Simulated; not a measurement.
Input file for BeF, SMILES [Be+][F], charge +1, PBE0-D3(BJ)/def2-TZVPD.

Input for the program:
```yaml
crystal:
  periodic: [false, false, false]
  atoms:
    - {symbol: Be, position_ang: [0.00000000, 0.00000000, -0.90954436]}
    - {symbol: F, position_ang: [0.00000000, 0.00000000, 0.40424194]}
basis:
  gaussian:
    orbitals: def2-TZVPD
hamiltonian:
  xc: pbe0
  dispersion: d3bj
total_charge: 1
relax: {f_tol: 0.002, max_steps: 200}
```

Program output:

```
WARN dft: RAYON_NUM_THREADS=1 ignored (pool sized by the plan → 1); use --threads N
Functional definition: PBE0
integrals: 0.01 GiB planned
354 factors; their error is unknown
mean field: 0.10 GiB planned
mean field evaluation 1: about -3090.7477 eV, gradient 1.1e2 eV
mean field evaluation 2: about -2909.2712 eV, gradient 2.6e2 eV
mean field evaluation 4: about -3107.3405 eV, gradient 3.2e0 eV
mean field evaluation 8: about -3107.3624 eV, gradient 1.7e-2 eV
mean field -3107.36242323 eV, -114.1934628079 hartree, gradient 2.1e-5 eV, S^2 0.000000; 0 other end points of the search recorded, 0 dependent functions left out
the calculation of the forces begins
reference -3107.36247302 eV, -114.1934646374 hartree; 6, 6 occupied and 56, 56 virtual orbitals, 354 factors
relax step   1: F+E_penalty+E_count = -3107.37092000 eV  Δ(F+E_penalty+E_count) = +0.000e0 eV  max|allowed force component| = 1.870e-1 eV/Å  Δτ_max = 0.0000 Å  (24 SCF iters, accepted)
these checks for a lower state are left out or cut short: starts, cluster_reference, orbital_swaps, neighbouring_geometries, increment
integrals: 0.01 GiB planned
354 factors; their error is unknown
mean field: 0.10 GiB planned
mean field evaluation 16: about -3107.3551 eV, gradient 9.1e-5 eV
mean field -3107.36273617 eV, -114.1934743080 hartree, gradient 8.3e-6 eV, S^2 0.000000; 0 other end points of the search recorded, 0 dependent functions left out
the calculation of the forces begins
reference -3107.36278598 eV, -114.1934761385 hartree; 6, 6 occupied and 56, 56 virtual orbitals, 354 factors
relax step   2: F+E_penalty+E_count = -3107.37123282 eV  Δ(F+E_penalty+E_count) = -3.128e-4 eV  max|allowed force component| = 7.490e-2 eV/Å  Δτ_max = 0.0012 Å  (26 SCF iters, accepted)
these checks for a lower state are left out or cut short: starts, cluster_reference, orbital_swaps, neighbouring_geometries, increment
integrals: 0.01 GiB planned
354 factors; their error is unknown
mean field: 0.10 GiB planned
mean field -3107.36279672 eV, -114.1934765332 hartree, gradient 8.3e-6 eV, S^2 0.000000; 0 other end points of the search recorded, 0 dependent functions left out
the calculation of the forces begins
reference -3107.36284655 eV, -114.1934783645 hartree; 6, 6 occupied and 56, 56 virtual orbitals, 354 factors
relax step   3: F+E_penalty+E_count = -3107.37129329 eV  Δ(F+E_penalty+E_count) = -6.047e-5 eV  max|allowed force component| = 6.364e-4 eV/Å  Δτ_max = 0.0008 Å  (26 SCF iters, accepted)
integrals: 0.01 GiB planned
354 factors; their error is unknown
mean field: 0.10 GiB planned
mean field evaluation 32: about -3107.3628 eV, gradient 1.6e-5 eV
mean field -3107.36279672 eV, -114.1934765332 hartree, gradient 1.6e-5 eV, S^2 0.000000; 1 other end points of the search recorded, 0 dependent functions left out
the calculation of the forces begins
reference -3107.36284655 eV, -114.1934783645 hartree; 6, 6 occupied and 56, 56 virtual orbitals, 354 factors
Total energy: -3107.37134312 eV, -114.1937906079 hartree
Atom 0 at    -0.000000     0.000000    -0.911542 Å, force    -0.000000    -0.000000    -0.000636 eV/Å
Atom 1 at     0.000000    -0.000000     0.406240 Å, force     0.000000     0.000000     0.000636 eV/Å
Dipole moment:     0.000000    -0.000000    -1.599144 e Å
```

The calculation finished and met its thresholds.
